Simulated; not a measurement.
Troubleshooting the program: a failed run on BeTe (Pm-3m, 2 atoms in the cell). The aim is a self-consistent single point with DFT, LDA (PW92), plane waves, default PAW files made with PBE.

Cell that was meant: a = 3.0626 Å, b = 3.0626 Å, c = 3.0626 Å, α = 90.00°, β = 90.00°, γ = 90.00°.

Part of the input:

Input for the program:
```yaml
  atoms:
    - { symbol: Be, position: [0.000000, 0.000000, 0.000000] }
    - { symbol: Te, position: [0.500000, 0.500000, 0.500000] }
basis:
  ecutwfc: 50
kpoints:
  mp_grid:
    grid: [9, 9, 9]
```

Output (repeated stretches shortened):

```
SCF iter   1: F=—  HF=-6498.303146 eV  |F-HF|=—  |Δ(HF+E_count)|=         —  Δρ=1.45e0  dr2=5.64e2  ethr=1.77e-3  ⟨swp⟩=1.0  Hψ=821  notcnv=0
all-band conjugate gradients solve this SCF's bands
preconditioner: auto → LDOS
SCF iter   2: F=—  HF=-6149.070206 eV  |F-HF|=—  |Δ(HF+E_count)|=    3.49e2  Δρ=2.53e-1  dr2=1.75e1  ethr=1.77e-3  ⟨swp⟩=4.2  Hψ=2404  notcnv=0
   [... lines left out ...]
SCF iter   6: F=—  HF=-6137.090399 eV  |F-HF|=—  |Δ(HF+E_count)|=   4.36e-4  Δρ=8.25e-5  dr2=3.66e-6  ethr=3.80e-6  ⟨swp⟩=2.0  Hψ=591  notcnv=0
SCF iter   7: F=—  HF=-6137.090397 eV  |F-HF|=—  |Δ(HF+E_count)|=   1.53e-6  Δρ=3.92e-6  dr2=6.01e-9  ethr=5.56e-10  ⟨swp⟩=5.8  Hψ=2125  notcnv=0
SCF iter   8: F=-6137.090397 eV  HF=-6137.090397 eV  |F-HF|=3.27e-11  |Δ(HF+E_count)|=   4.15e-9  Δρ=4.18e-7  dr2=5.30e-11  ethr=3.34e-11  ⟨swp⟩=1.8  Hψ=1298  notcnv=0
Error: refused after 8 iterations: one_centre_occupation = 2.88e0 (threshold 2.00e0); read on the Te atom at site 1 (counted from 0), in its partial waves of l = 0. The loop had accepted its state. The figure is how many electrons the atom's PAW partial-wave expansion lays in one spin orbital inside its sphere. Of a state that the partial waves describe, at an atom whose sphere does not reach far into another's, it is at most what a level can hold: about one, and more with the corrected tetrahedra; the threshold leaves room over one. Most likely the run has filled a ghost state, a level that the dataset's projectors bind and the atom lacks (a dataset that is sound under one [...]
```

Task: What is wrong, and how is it fixed?

Result: The fault is this: a cutoff meant in Ry typed as a bare number, read as eV. A bare number is read in the key's own unit, and eV, Ry (13.6 eV) and Ha (27.2 eV) lie far apart, so the setting ends up far from the one that was meant. To fix it, convert the value to the unit that the key expects. The run ended without a result after 8 iterations.

An input that runs soundly differs in these lines (not the only fix; some lines may just follow from the change or write a value another way):
```diff
-basis:
-  ecutwfc: 50
```

With that input, the run converged in 6 iterations: free energy E − TS (on the zero of these files) -6913.5245 eV; Fermi level (on the code's own zero) 15.08 eV; pressure 26.21 GPa (DFT, LDA (PW92), plane waves, default PAW files made with PBE).

On the sound input: the starting cell was generated: these elements placed on a structure prototype, without a prior relaxation; it need not be a known phase or ordering of this composition. Spin-orbit coupling is off. With a pressure of about 26 GPa the cell is away from its equilibrium volume at this level. The program's pressure includes its estimate of the finite-basis (Pulay) stress. The run gives no clean gap (levels at the Fermi energy touch, overlap or are partly filled at this smearing), which alone does not show that the compound is a metal.
